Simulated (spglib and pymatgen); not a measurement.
Lu$_{5}$Pt$_{3}$: hexagonal, a = 8.2391 Å, b = 8.2391 Å, c = 5.9759 Å, α = 90.00°, β = 90.00°, γ = 120.00°.

**Question.** Compute d for (301) and (3 1 -1) and their interplanar angle.

**Answer.** d(301) = 2.210 Å, d(3 1 -1) = 1.879 Å, angle between normals 42.3°; both lie in the zone [-1 6 3].

**Question.** Compute d for (3 -2 3) and (2 3 -1) and their interplanar angle.

**Answer.** d(3 -2 3) = 1.602 Å, d(2 3 -1) = 1.579 Å, angle between normals 95.1°; both lie in the zone [-7 9 13].

**Question.** Give the spacings of the planes (1 1 -1) and (311) and the angle between them.

**Answer.** d(1 1 -1) = 3.392 Å, d(311) = 1.879 Å, angle between normals 55.1°; both lie in the zone [1 -2 -1].

Structure: Materials Project mp-1190342, relaxed with DFT. Worked out with spglib and pymatgen to 0.01 Å.
